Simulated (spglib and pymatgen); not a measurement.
# KAlBr4: a form to analyse

```cif
data_Al4Br16K4
_chemical_formula_sum 'K4 Al4 Br16'
_space_group_name_H-M_alt 'P2/c'
_space_group_IT_number 13
_space_group_name_Hall '-P 2yc'
_cell_length_a 8.67820
_cell_length_b 7.54788
_cell_length_c 13.32001
_cell_angle_alpha 90.000
_cell_angle_beta 105.183
_cell_angle_gamma 90.000
loop_
_space_group_symop_operation_xyz
  'x, y, z'
  '-x, -y, -z'
  '-x, y, -z+1/2'
  'x, -y, z+1/2'
loop_
_atom_site_label
_atom_site_type_symbol
_atom_site_symmetry_multiplicity
_atom_site_Wyckoff_symbol
_atom_site_fract_x
_atom_site_fract_y
_atom_site_fract_z
_atom_site_occupancy
K1 K 2 e 0.00000 0.10337 0.75000 1
K2 K 2 f 0.50000 0.36305 0.25000 1
Al1 Al 4 g 0.28920 0.21500 0.54910 1
Br1 Br 4 g 0.20926 0.24606 0.36980 1
Br2 Br 4 g 0.15240 0.58304 0.12462 1
Br3 Br 4 g 0.55820 0.72811 0.10646 1
Br4 Br 4 g 0.22556 0.06663 0.09411 1
```

**Question.** Compute the powder pattern for neutron radiation (λ = 1.5401 Å).

**Answer.** Simulated powder pattern, neutron, λ = 1.5401 Å (kinematic, ideal powder, no thermal factors, coherent scattering alone; the 30 strongest lines at most, above 1 %, up to 2θ = 90°):

| 2θ (°) | I/Imax (%) | hkl |
|---|---|---|
| 16.08 | 61 | (-1 1 1) |
| 25.05 | 31 | (-2 1 2) |
| 25.86 | 35 | (120) |
| 26.77 | 72 | (211) |
| 27.73 | 80 | (004) |
| 28.04 | 100 | (-1 2 2) |
| 28.17 | 97 | (-2 1 3) |
| 28.29 | 48 | (202) |
| 28.31 | 62 | (113) |
| 29.48 | 34 | (-1 1 4) |
| 30.26 | 31 | (-2 0 4) |
| 30.73 | 52 | (122) |
| 31.41 | 58 | (-2 2 1) |
| 31.55 | 59 | (023) |
| 32.02 | 36 | (300) |
| 33.16 | 35 | (-3 1 1) |
| 37.41 | 65 | (-1 3 1) |
| 47.46 | 73 | (-1 2 6) |
| 47.59 | 38 | (215) |
| 47.89 | 51 | (-3 3 1) |
| 48.41 | 55 | (304) |
| 48.42 | 51 | (-4 2 2) |
| 50.16 | 46 | (-2 1 7) |
| 50.43 | 36 | (141) |
| 55.16 | 40 | (422) |
| 55.42 | 72 | (-3 3 5) |
| 65.55 | 34 | (-4 4 2)+(415) |
| 76.62 | 60 | (-6 3 1)+(039) |
| 87.96 | 36 | (633) |
| 88.26 | 32 | (1 1 11) |

Structure: Materials Project mp-1211750, relaxed with DFT. (spglib and pymatgen; tolerance 0.01 Å.)
